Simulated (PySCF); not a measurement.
Series: H2E=E'H2. Isolated molecules, 0 K electronic values unless said otherwise. One relaxed conformer stands for each flexible species; it need not be the lowest. Strings in code marks are SMILES.

The T1 excitation (TDA) from two functionals at the same geometries (CAM-B3LYP-D3(BJ)/def2-TZVP), both in PySCF: PBE-D3(BJ)/def2-TZVP and TPSSh-D3(BJ)/def2-TZVP. Excitations are Tamm–Dancoff values on a coarser integration grid. The basis has no diffuse functions, so Rydberg states are missing or too high.

```
species          PBE-D3(BJ)/def2-TZVP (eV)
---------------  -------------------------
`C=[SiH2]`                            2.72
`[GeH2]=[CH2]`                        2.62
`[SiH2]=[SiH2]`                       1.90
`[NH2][AlH2]`                         4.43
`[NH2][GaH2]`                         4.16
`C=[NH2+]`                            5.77
```

Question: What does TPSSh-D3(BJ)/def2-TZVP give for each?

Answer: 
- `C=[SiH2]`: 2.71
- `[GeH2]=[CH2]`: 2.54
- `[SiH2]=[SiH2]`: 1.93
- `[NH2][AlH2]`: 4.80
- `[NH2][GaH2]`: 4.47
- `C=[NH2+]`: 5.70
Over these rows, drawn at random from the members with no instability flagged (it was tested for open shells, ions and some series alone), PBE minus TPSSh-D3(BJ): mean -0.09 eV, from -0.37 eV to +0.08 eV.
